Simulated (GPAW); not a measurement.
GPAW 25.7.0, DFT, PBE, plane waves, PAW datasets of gpaw-data 1.0.1: diamond-structure Si, atoms displaced (Si64), 64 atoms. Basis and mesh were picked for this test and aren't claimed converged.

```yaml
cell: 10.86, 10.86, 10.86 Å; 90, 90, 90°
distance_to_the_nearest_atom: 2.25 to 2.37 Å
task: scf
mode.name: pw
mode.ecut: 350 eV
xc: PBE
k mesh: 1×1×1
kpts.gamma: true
occupations.name: fermi-dirac
occupations.width: 0.001 eV
convergence.density (electrons an electron): 1e-05
maxiter: 150
parallel.kpt: 1
parallel.sl_auto: true
eigensolver.name: dav (default)
eigensolver.niter: 2 (default)
mixer.backend: pulay (default)
mixer.method: separate (default)
mixer.beta: 0.05 (default)
mixer.nmaxold: 5 (default)
mixer.weight: 50 (default)
convergence.eigenstates (eV² an electron): 4e-08 (default)
convergence.energy (eV an electron): 0.0005 (default)
k-points after symmetry: 1
bands: 158
electrons: 256
plane_waves: 19093
coarse_grid: 48*48*48
symmetry_operations: 1
```

Machine: one whole node, Intel Xeon 6 (Granite Rapids), 96 cores on 1 socket, 2 hardware threads a core, 3 L3 cache groups, 3 NUMA nodes.

Times are wall-clock medians of two to five runs, from launch to exit, with nothing else on the machine. Unless noted, each process is bound to its own block of adjacent cores. Build: conda-forge: Open MPI, OpenMP, OpenBLAS, FFTW, ScaLAPACK, ELPA. Other compilers and libraries give other times. Scratch files lie in a memory file system.

Base settings, kept where nothing else is said: parallel.band = 1, parallel.domain = 32, parallel.augment_grids = false. Ways to run it:
- 96 ranks, parallel.band = 2, parallel.domain = 48, parallel.augment_grids = true
- 48 ranks, parallel.domain = 48
- 2 ranks, parallel.domain = 2
- 24 ranks, parallel.domain = 24
- 8 ranks, parallel.domain = 8
- 32 ranks
- 4 ranks, parallel.domain = 4
- 16 ranks, parallel.domain = 16
- 64 ranks, parallel.band = 2, parallel.augment_grids = true

### Question
Which of these needs the most memory in all, and which the least?

### Answer
Most: 96 ranks, parallel.band = 2, parallel.domain = 48, parallel.augment_grids = true, 16 GiB; least: 2 ranks, parallel.domain = 2, 0.92 GiB (peak over all processes, with shared segments and scratch files, sampled up to once a second).

| way | memory in all | wall time |
|---|---|---|
| 2 ranks, parallel.domain = 2 | 0.92 GiB | 52 s |
| 4 ranks, parallel.domain = 4 | 1.4 GiB | 31 s |
| 8 ranks, parallel.domain = 8 | 2.0 GiB | 19 s |
| 16 ranks, parallel.domain = 16 | 4.1 GiB | 12 s |
| 24 ranks, parallel.domain = 24 | 4.8 GiB | 11 s |
| 32 ranks | 5.8 GiB | 10 s |
| 48 ranks, parallel.domain = 48 | 7.9 GiB | 9.2 s |
| 64 ranks, parallel.band = 2, parallel.augment_grids = true | 11 GiB | 9.6 s |
| 96 ranks, parallel.band = 2, parallel.domain = 48, parallel.augment_grids = true | 16 GiB | 9.1 s |
